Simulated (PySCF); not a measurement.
Gas-phase reaction: H3SiSiCl3 → 2 SiHCl + HCl

Method: PySCF energies plus ideal-gas RRHO corrections (1 bar). † marks an energy on the PBE0/def2-TZVP geometry and frequencies; other levels use their own. MP2 freezes the core. All species are closed-shell singlets. B3LYP is the form with VWN-RPA correlation. H3SiSiCl3, SiHCl: computed as isolated molecules; such fragments, hydroxides, amides, oligomers or adducts are transient or little studied in the gas. MP2 isn't extrapolated to the basis-set limit.

| level | ΔH°(298 K), kJ |
|---|---|
| B3LYP/def2-TZVP† | 435 |
| MP2/def2-TZVPP† | ? |
| PBE/def2-SVP | 470 |
| PBE0/def2-SVP† | ? |
| ωB97M-V/def2-TZVP† | ? |
| ωB97X-V/def2-TZVP† | 502 |

Problem. Complete the blanks.

Solution. 
- MP2/def2-TZVPP†, ΔH°(298 K), kJ: 501
- PBE0/def2-SVP†, ΔH°(298 K), kJ: 490
- ωB97M-V/def2-TZVP†, ΔH°(298 K), kJ: 466
